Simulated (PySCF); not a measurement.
Precursor series Hf OH-NH2. All species are isolated molecules in the gas phase. One relaxed conformer stands for each flexible species; it need not be the lowest.

The HOMO–LUMO gap from two functionals at the same geometries (BP86-D3(BJ)/def2-SVP), both in PySCF: PBE-D3(BJ)/def2-TZVP and TPSSh-D3(BJ)/def2-TZVP. 

```csv
species,PBE-D3(BJ)/def2-TZVP (eV),TPSSh-D3(BJ)/def2-TZVP (eV)
0 of 4 OH replaced by NH2 ([Hf(OH)4]),6.09,7.32
2 of 4 OH replaced by NH2,4.61,5.71
3 of 4 OH replaced by NH2 ([Hf(OH)(NH2)3]),4.69,5.77
4 of 4 OH replaced by NH2,4.70,5.79
```

Over these rows, drawn at random from the members with no instability flagged (it was tested for open shells, ions and some series alone), PBE minus TPSSh-D3(BJ): mean -1.12 eV, from -1.24 eV to -1.08 eV.
